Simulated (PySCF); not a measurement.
C2H2BFO2, SMILES O=C1COB1F.

Geometry: B3LYP-D3(BJ)/def2-SVP. This is a generated structure with no PubChem entry under its InChIKey; it may be hypothetical.

Two levels are set side by side: TDA-PBE/def2-SVPD (PySCF) and TDA-LC-ωPBE/def2-SVPD (PySCF). Vertical, same geometry. The lowest singlet is HOMO→LUMO 100 % with PBE and HOMO→LUMO 96 % with the other functional; states are paired by order. Differences are taken from unrounded values.

| quantity | TDA-LC-ωPBE |
|---|---|
| lowest singlet excitation (eV) | 3.26 |
| lowest triplet excitation (TDA) (eV) | 2.46 |
| first bright state (f over 0.05) (eV) | 8.69 |
| its oscillator strength | 0.07 |

### Question
What does TDA-PBE give, and how far is it from TDA-LC-ωPBE? (Estimate from the structure and the level; the computed values follow.)

### Answer

```tsv
quantity	TDA-PBE	TDA-PBE minus TDA-LC-ωPBE
lowest singlet excitation (eV)	2.94	-0.32
lowest triplet excitation (TDA) (eV)	2.21	-0.25
first bright state (f over 0.05) (eV)	6.68	-2.01
its oscillator strength	0.06	-0.02
```

Functionals without exact exchange tend to place singlet excitations lower, as here. Differences between two approximate levels are no errors against the true value.

Rough cost on one machine, each run with all the roots and properties that it gave: TDA-LC-ωPBE against TDA-PBE about 2 times.
